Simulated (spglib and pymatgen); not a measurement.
**AlSiMo in P3₂12**

Space group P3₂12 (No. 153); a = 4.729 Å, b = 4.729 Å, c = 6.577 Å, α = 90.00°, β = 90.00°, γ = 120.00°

```csv
atom,site,symmetry,x,y,z
Al,3b,..2,0.1670,0.8330,0.1667
Si,3b,..2,0.0110,0.5055,0.5000
Mo,3b,..2,0.3450,0.1725,0.5000
```

Problem. List all atoms of the conventional cell.

Solution. 9 atoms, in fractional coordinates:

| atom | x | y | z |
|---|---|---|---|
| Al | 0.1670 | 0.3340 | 0.8333 |
| Al | 0.1670 | 0.8330 | 0.1667 |
| Al | 0.6660 | 0.8330 | 0.5000 |
| Si | 0.0110 | 0.5055 | 0.5000 |
| Si | 0.4945 | 0.5055 | 0.1667 |
| Si | 0.4945 | 0.9890 | 0.8333 |
| Mo | 0.3450 | 0.1725 | 0.5000 |
| Mo | 0.8275 | 0.1725 | 0.1667 |
| Mo | 0.8275 | 0.6550 | 0.8333 |

Coordinates from mp-1228015 of the Materials Project (computed, not measured). By spglib and pymatgen, symprec 0.01 Å.
